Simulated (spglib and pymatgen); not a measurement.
Simulated powder pattern, Cu Kα1, λ = 1.54056 Å (kinematic, ideal powder, no thermal factors, no anomalous dispersion; the 14 strongest lines at most, above 1 %, up to 2θ = 90°):

```json
[
 {"2θ (°)": "15.75", "I/Imax (%)": "33"},
 {"2θ (°)": "25.86", "I/Imax (%)": "15"},
 {"2θ (°)": "30.43", "I/Imax (%)": "100"},
 {"2θ (°)": "31.81", "I/Imax (%)": "8.4"},
 {"2θ (°)": "36.90", "I/Imax (%)": "50"},
 {"2θ (°)": "45.61", "I/Imax (%)": "5.8"},
 {"2θ (°)": "48.55", "I/Imax (%)": "39"},
 {"2θ (°)": "53.18", "I/Imax (%)": "70"},
 {"2θ (°)": "55.82", "I/Imax (%)": "6.6"},
 {"2θ (°)": "62.51", "I/Imax (%)": "12"},
 {"2θ (°)": "66.48", "I/Imax (%)": "11"},
 {"2θ (°)": "74.85", "I/Imax (%)": "19"},
 {"2θ (°)": "78.54", "I/Imax (%)": "11"},
 {"2θ (°)": "86.50", "I/Imax (%)": "12"}
]
```

### Question
Which structure gives this pattern?
A) Rh3(PbS)2, R-3m, hexagonal axes (No. 166), a = b = 5.7614 Å, c = 13.9421 Å, α = β = 90.00°, γ = 120.00°
B) In2Rh3S2, R-3m, hexagonal axes (No. 166), a = b = 5.6404 Å, c = 13.6099 Å, α = β = 90.00°, γ = 120.00°
C) Ni(RhS2)2, Fd-3m, origin choice 1 (No. 227), a = b = c = 9.7356 Å, α = β = γ = 90.00°
D) Tl2Rh3S2, R-3m, hexagonal axes (No. 166), a = b = 5.6958 Å, c = 14.0946 Å, α = β = 90.00°, γ = 120.00°

### Answer
C, Ni(RhS2)2, Fd-3m, origin choice 1 (No. 227), a = b = c = 9.7356 Å, α = β = γ = 90.00°

Other candidates: In2Rh3S2, DFT-relaxed, Materials Project mp-1077883; Tl2Rh3S2, DFT-relaxed, Materials Project mp-1077922; Rh3(PbS)2, DFT-relaxed, Materials Project mp-15652.

The structure is the DFT-relaxed one (GGA, GGA+U or r2SCAN) of Materials Project entry mp-1104381. Analysis: spglib and pymatgen, 0.01 Å.
